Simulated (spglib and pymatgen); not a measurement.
Total pair distribution g(r) of the ideal crystal, all pairs weighted alike, broadened by a Gaussian of σ = 0.08 Å:

```tsv
r (Å)	g(r)
1.2	0.00
1.3	0.06
1.4	0.88
1.5	2.98
1.6	2.34
1.7	0.43
1.8	0.26
1.9	0.94
2.0	0.77
2.1	0.13
2.2	0.01
2.3	0.07
2.4	0.75
2.5	1.91
2.6	1.66
2.7	1.21
2.8	1.37
2.9	1.44
3.0	0.96
3.1	0.84
3.2	0.78
3.3	0.82
3.4	1.37
3.5	0.97
3.6	0.43
3.7	0.56
3.8	0.81
3.9	0.92
4.0	1.04
4.1	1.18
4.2	1.19
4.3	1.05
4.4	1.20
4.5	1.09
4.6	0.75
4.7	0.64
4.8	0.67
4.9	0.76
5.0	1.00
5.1	1.49
5.2	1.31
5.3	0.89
5.4	0.95
5.5	1.17
5.6	0.89
5.7	0.79
5.8	1.07
5.9	0.94
6.0	0.58
```

Which structure gives this pair distribution?
A) Ba2Cu(PO4)2, C2/m (No. 12), a = 12.2348 Å, b = 5.1434 Å, c = 6.9159 Å, α = γ = 90.00°, β = 105.70°
B) BaMo(PO4)2, C2/m (No. 12), a = 8.3896 Å, b = 5.3601 Å, c = 7.9854 Å, α = γ = 90.00°, β = 94.42°
C) Ba2ScCuO4, P4/mmm (No. 123), a = b = 4.1770 Å, c = 8.0789 Å, α = β = γ = 90.00°

A, Ba2Cu(PO4)2, C2/m (No. 12), a = 12.2348 Å, b = 5.1434 Å, c = 6.9159 Å, α = γ = 90.00°, β = 105.70°

Other candidates: Ba2ScCuO4, DFT-relaxed, Materials Project mp-1228350; BaMo(PO4)2, DFT-relaxed, Materials Project mp-555549.

Structure: Materials Project mp-9372, relaxed with DFT. Analysis: spglib and pymatgen, 0.01 Å.
